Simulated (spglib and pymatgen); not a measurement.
An unreduced description of a crystal follows.

```cif
data_Ni18S16
_chemical_formula_sum 'Ni18 S16'
_space_group_name_H-M_alt 'P 1'
_space_group_IT_number 1
_cell_length_a 7.20108
_cell_length_b 13.09347
_cell_length_c 11.77303
_cell_angle_alpha 146.873
_cell_angle_beta 127.710
_cell_angle_gamma 63.313
loop_
_space_group_symop_operation_xyz
  'x, y, z'
loop_
_atom_site_label
_atom_site_type_symbol
_atom_site_fract_x
_atom_site_fract_y
_atom_site_fract_z
_atom_site_occupancy
Ni1 Ni 0.71615 0.71195 0.22195 1
Ni2 Ni 0.16125 0.17355 0.84245 1
Ni3 Ni 0.59005 0.17355 0.27125 1
Ni4 Ni 0.80645 0.11665 0.12165 1
Ni5 Ni 0.28855 0.63515 0.14515 1
Ni6 Ni 0.31085 0.86445 0.62605 1
Ni7 Ni 0.21055 0.45975 0.71635 1
Ni8 Ni 0.87565 0.67355 0.55685 1
Ni9 Ni 0.87565 0.17355 0.55685 1
Ni10 Ni 0.59775 0.39565 0.27895 1
Ni11 Ni 0.63915 0.41005 0.79335 1
Ni12 Ni 0.60605 0.17355 0.78725 1
Ni13 Ni 0.19705 0.48265 0.24425 1
Ni14 Ni 0.28735 0.88735 0.14395 1
Ni15 Ni 0.11215 0.93705 0.32035 1
Ni16 Ni 0.64525 0.67355 0.82645 1
Ni17 Ni 0.15355 0.95145 0.83475 1
Ni18 Ni 0.18825 0.23045 0.23545 1
S1 S 0.98625 0.20635 0.97025 1
S2 S 0.49105 0.43285 0.92985 1
S3 S 0.99025 0.68935 0.43845 1
S4 S 0.48765 0.91425 0.41125 1
S5 S 0.48845 0.15655 0.40025 1
S6 S 0.49265 0.65775 0.40685 1
S7 S 0.99405 0.42475 0.44225 1
S8 S 0.02125 0.67525 0.94485 1
S9 S 0.02565 0.92235 0.93985 1
S10 S 0.46225 0.44355 0.44625 1
S11 S 0.52625 0.14075 0.90465 1
S12 S 0.99825 0.92595 0.44885 1
S13 S 0.98365 0.19055 0.43425 1
S14 S 0.50265 0.67185 0.94145 1
S15 S 0.03225 0.42115 0.94405 1
S16 S 0.52785 0.90355 0.90625 1
```

Task: What is the symmetry of this crystal? Give space group, standard cell and sites.

Result: Orthorhombic, point group 222, Pearson symbol oS68; the primitive cell holds 34 atoms. Sites, in one of the equivalent choices of origin:

Space group C222 (No. 21); a = 9.2027 Å, b = 11.0784 Å, c = 9.3139 Å, α = β = γ = 90.00°

```tsv
atom	site	symmetry	x	y	z
Ni	8l	1	0.1261	0.5877	0.3733
Ni	2b	222	0.0000	0.5000	0.0000
Ni	4i	..2	0.0000	0.0000	0.2144
Ni	4e	2..	0.2221	0.0000	0.0000
Ni	2d	222	0.5000	0.5000	0.5000
Ni	8l	1	0.1261	0.8170	0.1217
Ni	4k	..2	0.2500	0.2500	0.2696
Ni	4h	.2.	0.5000	0.2635	0.5000
S	8l	1	0.1186	0.1514	0.1194
S	8l	1	0.1323	0.1153	0.6396
S	8l	1	0.1323	0.6165	0.1342
S	8l	1	0.1195	0.3788	0.3863
```

The structure is the DFT-relaxed one (GGA, GGA+U or r2SCAN) of Materials Project entry mp-976920. Worked out with spglib and pymatgen to 0.01 Å.
